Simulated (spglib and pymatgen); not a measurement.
## K₃Na(SeO₄)₂: a form to analyse

```
CELL_PARAMETERS angstrom
      5.81410     0.00000     0.00000
     -2.90705     5.03516     0.00000
      0.00000     0.00000     7.45643
ATOMIC_POSITIONS crystal
  K  0.00000 0.00000 0.50000
  K  0.66667 0.33333 0.16124
  K  0.33333 0.66667 0.83876
  Na 0.00000 0.00000 0.00000
  Se 0.66667 0.33333 0.72144
  Se 0.33333 0.66667 0.27856
  O  0.35933 0.17966 0.80236
  O  0.64067 0.82034 0.19764
  O  0.82034 0.17966 0.80236
  O  0.17966 0.82034 0.19764
  O  0.82034 0.64067 0.80236
  O  0.17966 0.35933 0.19764
  O  0.33333 0.66667 0.49787
  O  0.66667 0.33333 0.50213
```

Task: Compute the reciprocal basis b1, b2, b3 (a_i·b_j = 2π δ_ij).

Result: rows in 1/Å:
```
1.0807  0.6239  0.0000
0.0000  1.2479  0.0000
0.0000  0.0000  0.8427
```

Zone volume 1.136 Å⁻³.

Task: Reduce the Γ-centred 5×5×3 Monkhorst–Pack mesh by symmetry and time reversal: how many points are left?

Result: 12 of 75.

Task: Which high-symmetry points and path would a band plot use?

Result: Several could match; the one computed here: the path of Hinuma et al. (seekpath, lattice type hP2): Γ–M, M–K, K–Γ, Γ–A, A–L, L–H, H–A, L–M, H–K.

| point | k1 | k2 | k3 |
|---|---|---|---|
| Γ | 0.0000 | 0.0000 | 0.0000 |
| M | 0.5000 | 0.0000 | 0.0000 |
| K | 0.3333 | 0.3333 | 0.0000 |
| A | 0.0000 | 0.0000 | 0.5000 |
| L | 0.5000 | 0.0000 | 0.5000 |
| H | 0.3333 | 0.3333 | 0.5000 |

Structure: Materials Project mp-8696, relaxed with DFT. (spglib and pymatgen; tolerance 0.01 Å.)
